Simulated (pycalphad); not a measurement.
# Effect of Zr content in V-Zr

Source of the numbers: pycalphad with the COST 507 light-alloy database (1999); pressure 1 atm. The data set is of 1999 and partly superseded. Phase fractions are per mole of atoms. Kinetics are ignored, which matters at the lower temperatures.

```json
[
 {"alloy": "V-7.648Zr (wt.%)", "liquidus (K)": "2127", "first solid": "bcc", "solidus (K)": "1724", "phases at 550 K": "bcc 0.87, V2ZR 0.13"},
 {"alloy": "V-14.81Zr (wt.%)", "liquidus (K)": "2075", "first solid": "bcc", "solidus (K)": "1553", "phases at 550 K": "bcc 0.73, V2ZR 0.27"},
 {"alloy": "V-27.8Zr (wt.%)", "liquidus (K)": "1980", "first solid": "bcc", "solidus (K)": "1553", "phases at 550 K": "V2ZR 0.53, bcc 0.47"},
 {"alloy": "V-39.29Zr (wt.%)", "liquidus (K)": "1887", "first solid": "bcc", "solidus (K)": "1553", "phases at 550 K": "V2ZR 0.80, bcc 0.20"}
]
```

Database names, with the compositions (at.%) that they take in these runs: V2ZR: V 67 Zr 33.
